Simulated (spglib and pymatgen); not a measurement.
**Dy₂Ni₁₂P₇: one structure**

```yaml
crystal:
  lattice:
    - [8.96467, 0.00000, 0.00000]
    - [-4.48234, 7.76363, 0.00000]
    - [0.00000, 0.00000, 3.67006]
  atoms:
    - { symbol: Dy, position: [0.00000, 0.00000, 0.00000] }
    - { symbol: Dy, position: [0.33333, 0.66667, 0.50000] }
    - { symbol: Ni, position: [0.04780, 0.76400, 0.50000] }
    - { symbol: Ni, position: [0.71620, 0.95220, 0.50000] }
    - { symbol: Ni, position: [0.23600, 0.28380, 0.50000] }
    - { symbol: Ni, position: [0.09980, 0.39480, 0.00000] }
    - { symbol: Ni, position: [0.29500, 0.90020, 0.00000] }
    - { symbol: Ni, position: [0.60520, 0.70500, 0.00000] }
    - { symbol: Ni, position: [0.87930, 0.42640, 0.50000] }
    - { symbol: Ni, position: [0.54710, 0.12070, 0.50000] }
    - { symbol: Ni, position: [0.57360, 0.45290, 0.50000] }
    - { symbol: Ni, position: [0.81820, 0.60750, 0.00000] }
    - { symbol: Ni, position: [0.78930, 0.18180, 0.00000] }
    - { symbol: Ni, position: [0.39250, 0.21070, 0.00000] }
    - { symbol: P, position: [0.77550, 0.73680, 0.50000] }
    - { symbol: P, position: [0.96130, 0.22450, 0.50000] }
    - { symbol: P, position: [0.26320, 0.03870, 0.50000] }
    - { symbol: P, position: [0.66667, 0.33333, 0.00000] }
    - { symbol: P, position: [0.07400, 0.62950, 0.00000] }
    - { symbol: P, position: [0.55550, 0.92600, 0.00000] }
    - { symbol: P, position: [0.37050, 0.44450, 0.00000] }
```

Task: Compute the reciprocal basis b1, b2, b3 (a_i·b_j = 2π δ_ij).

Result: rows in 1/Å:
```
0.7009  0.4047  0.0000
0.0000  0.8093  0.0000
0.0000  0.0000  1.7120
```

Zone volume 0.9711 Å⁻³.

Task: Reduce the Γ-centred 3×3×6 Monkhorst–Pack mesh by symmetry and time reversal: how many points are left?

Result: 12 of 54.

Structure: Materials Project mp-864836, relaxed with DFT. Worked out with spglib and pymatgen to 0.01 Å.
